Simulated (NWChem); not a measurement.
A series in which one site is exchanged, each optimised at PBE0/def2-SVP with NWChem, gas phase unless a solvent is named. All stand in one matching conformer (torsions within 35°), which need not be the lowest. Some are not confirmed as minima by frequencies. def2 effective core potentials on In; no spin-orbit coupling.

A: C[O][In]([NH2])[F] (CH5FInNO; site = In)
B: COB(N)F (CH5BFNO; site = B)
C: [O]([Ga]([F])[NH2])C (CH₅FGaNO; site = Ga)

Values for A:

| Quantity | Value |
|---|---|
| dipole (D), PBE0/def2-SVP | 4.10 |
| vertical ionisation energy, ΔSCF, B3LYP/def2-SVP (eV) | 9.46 |
| static polarisability, B3LYP/def2-SVPD (bohr³) | 60.8 |
| lowest singlet excitation, B3LYP/def2-SVPD, TDA (eV) | 4.13 |

How do these values change for the other members?


| change from A | B | C |
|---|---|---|
| dipole (D), PBE0/def2-SVP | -0.58 | -0.26 |
| vertical ionisation energy, ΔSCF, B3LYP/def2-SVP (eV) | +0.70 | +0.22 |
| static polarisability, B3LYP/def2-SVPD (bohr³) | -20.5 | -9.4 |
| lowest singlet excitation, B3LYP/def2-SVPD, TDA (eV) | +2.61 | +1.11 |
